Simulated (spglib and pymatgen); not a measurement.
**KPdF3 in Pm-3m**

```cif
data_F3KPd
_chemical_formula_sum 'K1 Pd1 F3'
_space_group_name_H-M_alt 'Pm-3m'
_space_group_IT_number 221
_space_group_name_Hall '-P 4 2 3'
_cell_length_a 4.30926
_cell_length_b 4.30926
_cell_length_c 4.30926
_cell_angle_alpha 90.000
_cell_angle_beta 90.000
_cell_angle_gamma 90.000
loop_
_atom_site_label
_atom_site_type_symbol
_atom_site_symmetry_multiplicity
_atom_site_Wyckoff_symbol
_atom_site_fract_x
_atom_site_fract_y
_atom_site_fract_z
_atom_site_occupancy
K1 K 1 b 0.50000 0.50000 0.50000 1
Pd1 Pd 1 a 0.00000 0.00000 0.00000 1
F1 F 3 d 0.00000 0.00000 0.50000 1
```

**Question.** Do the factor-group analysis of the Γ-point phonons.

**Answer.** Point group m-3m, 5 atoms in the primitive cell, 15 modes. Γ = 4T1u + T2u. Acoustic: T1u. IR active: 3T1u. Raman active: none. Silent: T2u. (Labels as in phonopy's character tables, standard setting.)

Structure: Materials Project mp-9061, relaxed with DFT. Analysis: spglib and pymatgen, 0.01 Å.
